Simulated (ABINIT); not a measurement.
ABINIT 10.0.3, DFT, PBE, plane waves, JTH v2.0 PBE PAW: CsCdF3, atoms displaced (from the phase in space group 221, mp-8399) (F3CdCs), 5 atoms. Basis and mesh were picked for this test and aren't claimed converged.

```json
{
  "cell": "4.49, 4.49, 4.49 Å; 90, 90, 90°",
  "distance_to_the_nearest_atom": "2.16 to 3.11 Å",
  "task": "md",
  "ecut": "17.5 Ha",
  "pawecutdg": "35 Ha",
  "nband": "24",
  "k mesh (ngkpt)": "4×4×4",
  "shiftk": "0×0×0",
  "nstep": "100",
  "occopt": "7",
  "tsmear": "0.002 Ha",
  "diemac": "12",
  "prtwf": "0",
  "prtden": "0",
  "paral_kgb": "1",
  "ranks over k-points and spins (np_spkpt)": "2",
  "ranks over bands (npband)": "1",
  "ranks over FFT planes (npfft)": "1",
  "bands a rank in one block (bandpp)": "24",
  "ionmov": "12",
  "ntime": "6",
  "dtion": "40",
  "mdtemp": "600×600",
  "tolrff": "0.02",
  "nline": "4 (default)",
  "iscf": "17 (default)",
  "npulayit": "7 (default)",
  "diemix": "0.7 (default)",
  "dielng": "1.07748 (default)",
  "kptopt": "1 (default)",
  "k-points after symmetry": "36",
  "bands": "24",
  "symmetry_operations": "1"
}
```

One run each.

All on 2 ranks. Base settings, kept where nothing else is said: wfoptalg = 114, densfor_pred = 6 (default), extrapwf = 0 (default), istwfk = set by the k-point (default), rmm_diis = 0 (default). The settings tried:
- densfor_pred = 3
- wfoptalg = 111, istwfk = *1
- densfor_pred = 5
- densfor_pred = 2
- rmm_diis = 1
- densfor_pred = 5, extrapwf = 1
- densfor_pred = 1
- the base settings
- densfor_pred = 0

Question: Name the extremes by SCF iterations (all steps, the first included): fewest, most, and any that don't converge.

Answer: Fewest SCF iterations (all steps, the first included), with those close behind: the base settings (22); rmm_diis = 1 (24); densfor_pred = 5, extrapwf = 1 (25); densfor_pred = 5 (25). Most among those that reach the base run's result: wfoptalg = 111, istwfk = *1 (75). All converged.

```
setting                         SCF iterations (all steps, the first included)        end
------------------------------  ----------------------------------------------  ---------
the base settings                                                           22  converged
rmm_diis = 1                                                                24  converged
densfor_pred = 5, extrapwf = 1                                              25  converged
densfor_pred = 5                                                            25  converged
densfor_pred = 0                                                            48  converged
densfor_pred = 3                                                            49  converged
densfor_pred = 1                                                            49  converged
densfor_pred = 2                                                            54  converged
wfoptalg = 111, istwfk = *1                                                 75  converged
```

An iteration's cost differs between solvers, so these counts don't give the time.
